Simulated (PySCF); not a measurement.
Gas-phase reaction: 2 SiH2 + HF = Si2H5 + F

Computed with PySCF (xtb for GFN2) and rigid-rotor harmonic-oscillator thermochemistry at 1 bar. † marks an energy on the PBE0/def2-TZVP geometry and frequencies; other levels use their own. MP2 freezes the core. Open shells (unrestricted): Si2H5 (multiplicity 2), F (multiplicity 2); the rest are closed-shell singlets. GFN2 has no spin-polarisation term. Spin-orbit splitting is ignored; it lowers the true energy and changes the entropy of F. Si2H5: computed as isolated molecules; such fragments, hydroxides, amides, oligomers or adducts are transient or little studied in the gas. MP2 isn't extrapolated to the basis-set limit.

```tsv
level	ΔH°(298 K), kJ
GFN2-xTB	___
HF/def2-TZVP†	___
M06-2X/def2-TZVP†	32
MP2/def2-SVP†	10
PBE0/def2-TZVP	-11
ωB97M-V/def2-TZVP†	___
ωB97X-V/def2-TZVP†	5
```

Question: Complete the blanks.

Answer: 
- GFN2-xTB, ΔH°(298 K), kJ: 23
- HF/def2-TZVP†, ΔH°(298 K), kJ: -107
- ωB97M-V/def2-TZVP†, ΔH°(298 K), kJ: 43
